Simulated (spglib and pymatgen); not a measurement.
# Ni$_{21}$(SnP$_{3}$)$_{2}$: a form to analyse

The cell below is in an arbitrary setting: basis, origin, orientation and order of atoms are not standard.

```yaml
crystal:
  lattice:
    - [5.55151, 5.55151, 0.00000]
    - [5.55151, 0.00000, -5.55151]
    - [0.00000, 5.55151, -5.55151]
  atoms:
    - { symbol: Ni, position: [0.28439, 0.82270, 0.49753] }
    - { symbol: Ni, position: [0.90055, 0.43886, 0.64905] }
    - { symbol: Ni, position: [0.43591, 0.43886, 0.11369] }
    - { symbol: Ni, position: [0.66823, 0.20654, 0.34601] }
    - { symbol: Ni, position: [0.93633, 0.17076, 0.49753] }
    - { symbol: Ni, position: [0.93633, 0.82270, 0.84559] }
    - { symbol: Ni, position: [0.13287, 0.20654, 0.88137] }
    - { symbol: Ni, position: [0.63245, 0.82270, 0.49753] }
    - { symbol: Ni, position: [0.28439, 0.82270, 0.84559] }
    - { symbol: Ni, position: [0.28439, 0.17076, 0.49753] }
    - { symbol: Ni, position: [0.63245, 0.82270, 0.14947] }
    - { symbol: Ni, position: [0.66823, 0.67118, 0.88137] }
    - { symbol: Ni, position: [0.28439, 0.17076, 0.14947] }
    - { symbol: Ni, position: [0.28439, 0.47464, 0.49753] }
    - { symbol: Ni, position: [0.63245, 0.47464, 0.49753] }
    - { symbol: Ni, position: [0.28439, 0.47464, 0.84559] }
    - { symbol: Ni, position: [0.90055, 0.43886, 0.11369] }
    - { symbol: Ni, position: [0.93633, 0.82270, 0.49753] }
    - { symbol: Ni, position: [0.90055, 0.97422, 0.11369] }
    - { symbol: Ni, position: [0.66823, 0.20654, 0.88137] }
    - { symbol: Ni, position: [0.28439, 0.82270, 0.14947] }
    - { symbol: P, position: [0.54629, 0.56080, 0.23563] }
    - { symbol: P, position: [0.54629, 0.56080, 0.75943] }
    - { symbol: P, position: [0.02249, 0.56080, 0.75943] }
    - { symbol: P, position: [0.02249, 0.08460, 0.23563] }
    - { symbol: P, position: [0.02249, 0.08460, 0.75943] }
    - { symbol: P, position: [0.54629, 0.08460, 0.23563] }
    - { symbol: Sn, position: [0.03439, 0.57270, 0.24753] }
    - { symbol: Sn, position: [0.53439, 0.07270, 0.74753] }
```

**Question.** What is the symmetry of this crystal? Give space group, standard cell and sites.

**Answer.** Cubic, point group m-3m, Pearson symbol cF116; the primitive cell holds 29 atoms. Sites, in one of the equivalent choices of origin:

Space group Fm-3m (No. 225); a = b = c = 11.103 Å, α = β = γ = 90.00°

| atom | site | symmetry | x | y | z |
|---|---|---|---|---|---|
| Ni | 48h | m.m2 | 0.0000 | 0.1740 | 0.1740 |
| Ni | 32f | .3m | 0.3838 | 0.3838 | 0.3838 |
| Ni | 4a | m-3m | 0.0000 | 0.0000 | 0.0000 |
| Sn | 8c | -43m | 0.2500 | 0.2500 | 0.2500 |
| P | 24e | 4m.m | 0.0000 | 0.0000 | 0.2619 |

Structure: Materials Project mp-568562, relaxed with DFT. Analysis: spglib and pymatgen, 0.01 Å.
